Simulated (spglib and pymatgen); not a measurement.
Space group Cmcm (No. 63); a = 13.081 Å, b = 7.682 Å, c = 9.600 Å, α = 90.00°, β = 90.00°, γ = 90.00°

```tsv
atom	site	symmetry	x	y	z
Pr	8g	..m	0.1615	0.1669	0.2500
Al	4c	m2m	0.0000	0.1329	0.7500
Al	16h	1	0.3340	0.3302	0.0726
Al	8f	m..	0.0000	0.3345	0.0413
Al	8g	..m	0.3966	0.0565	0.2500
Rh	8e	2..	0.3289	0.0000	0.0000
Rh	4a	2/m..	0.0000	0.0000	0.0000
```

Problem. What layers does a cut along (010) meet, and what is the surface unit cell?

Solution. Surface mesh 9.600 Å × 13.081 Å, angle 90.0°, area 125.57 Å². The stacking repeats (up to a lateral shift) every 3.841 Å. Layers (atoms within 0.1 Å grouped), per mesh:

| layer | height (Å) | atoms | gap to next (Å) |
|---|---|---|---|
| 1 | 0.01 | Al6 Pr2 | 0.27 |
| 2 | 0.28 | Al | 0.59 |
| 3 | 0.87 | Al2 | 0.43 |
| 4 | 1.30 | Rh6 | 0.43 |
| 5 | 1.74 | Al2 | 0.59 |
| 6 | 2.33 | Al | 0.27 |
| 7 | 2.60 | Al6 Pr2 | 1.26 |

The structure is the DFT-relaxed one (GGA, GGA+U or r2SCAN) of Materials Project entry mp-1209803. Worked out with spglib and pymatgen to 0.01 Å.
